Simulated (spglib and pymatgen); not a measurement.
## Y₅Pt₃ in P6₃/mcm

```cif
data_Pt6Y10
_chemical_formula_sum 'Y10 Pt6'
_space_group_name_H-M_alt 'P63/mcm'
_space_group_IT_number 193
_space_group_name_Hall '-P 6c 2'
_cell_length_a 8.45365
_cell_length_b 8.45365
_cell_length_c 6.18853
_cell_angle_alpha 90.000
_cell_angle_beta 90.000
_cell_angle_gamma 120.000
loop_
_atom_site_label
_atom_site_type_symbol
_atom_site_symmetry_multiplicity
_atom_site_Wyckoff_symbol
_atom_site_fract_x
_atom_site_fract_y
_atom_site_fract_z
_atom_site_occupancy
Y1 Y 4 d 0.33333 0.66667 0.00000 1
Y2 Y 6 g 0.24781 0.24781 0.25000 1
Pt1 Pt 6 g 0.60556 0.60556 0.25000 1
```

Question: How many optical modes are there at Γ, of which symmetry, and which show in IR and Raman spectra?

Answer: Point group 6/mmm, 16 atoms in the primitive cell, 48 modes. Γ = 2A1g + 3A2g + B1g + 2B2g + 3E1g + 5E2g + 3A2u + 3B1u + 2B2u + 5E1u + 3E2u. Acoustic: A2u + E1u. IR active: 2A2u + 4E1u. Raman active: 2A1g + 3E1g + 5E2g. Silent: 3A2g + B1g + 2B2g + 3B1u + 2B2u + 3E2u. (Labels as in phonopy's character tables, standard setting.)

Structure: Materials Project mp-1178745, relaxed with DFT. Analysis: spglib and pymatgen, 0.01 Å.
